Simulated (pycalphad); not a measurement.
Freezing of V-Zr alloys with rising Zr

Source of the numbers: pycalphad with the COST 507 light-alloy database (1999); pressure 1 atm. These are 1990s assessments: newer ones move some temperatures and phases. Amounts are mole fractions of atoms.

Scheil-Gulliver runs (no diffusion in the solid, steps of 4 K) beside full equilibrium.

| alloy | liquidus (K) | Scheil, half solid (K) | Scheil, 80 % solid (K) | Scheil, invariant end (K) | liquid left at that end | equilibrium solidus (K) |
|---|---|---|---|---|---|---|
| V-8.85Zr (at.%) | 2075 | 2004 | 1809 | 1510 | 0.10 | 1553 |
| V-17.7Zr (at.%) | 1980 | 1827 | at the invariant end | 1510 | 0.23 | 1553 |
| V-26.55Zr (at.%) | … | … | at the invariant end | 1510 | … | 1553 |

Question: What belongs in the gaps?

Answer: 
- V-26.55Zr (at.%), liquidus (K): 1887
- V-26.55Zr (at.%), Scheil, half solid (K): 1563
- V-26.55Zr (at.%), liquid left at that end: 0.37
